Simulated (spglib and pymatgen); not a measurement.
A powder of Mg₂Ga₂S₅ is trigonal.

Simulated powder pattern, Cu Kα, λ = 1.54184 Å (kinematic, ideal powder, no thermal factors, no anomalous dispersion; the 18 strongest lines at most, above 1 %, up to 2θ = 90°):

```tsv
2θ (°)	I/Imax (%)
11.52	34
17.32	62
23.17	30
27.81	61
28.42	94
30.19	51
32.95	72
35.06	13
36.50	53
40.67	35
49.20	88
50.39	100
52.55	20
55.05	15
55.81	14
57.80	12
61.84	14
73.09	31
```

Problem. Index the lines and give the lattice centring and cell parameters.

Solution. Centring P, a = 3.7040 Å, b = 3.7040 Å, c = 15.3564 Å, α = 90.00°, β = 90.00°, γ = 120.00°. Lines: 11.52° (0002), 17.32° (0003), 23.17° (0004), 27.81° (1 0 -1 0), 28.42° (1 0 -1 1)+(0 1 -1 1), 30.19° (0 1 -1 2)+(1 0 -1 2), 32.95° (1 0 -1 3)+(0 1 -1 3), 35.06° (0006), 36.50° (1 0 -1 4)+(0 1 -1 4), 40.67° (0 1 -1 5)+(1 0 -1 5), 49.20° (1 1 -2 0), 50.39° (1 0 -1 7)+(0 1 -1 7), 52.55° (1 1 -2 3), 55.05° (1 1 -2 4), 55.81° (0 1 -1 8), 57.80° (0 2 -2 1)+(2 0 -2 1), 61.84° (1 1 -2 6), 73.09° (0 2 -2 7)+(2 0 -2 7). The structure behind the pattern has space group P-3m1 (No. 164); the lines alone need not fix it.

Structure: Materials Project mp-1206963, relaxed with DFT. (spglib and pymatgen; tolerance 0.01 Å.)
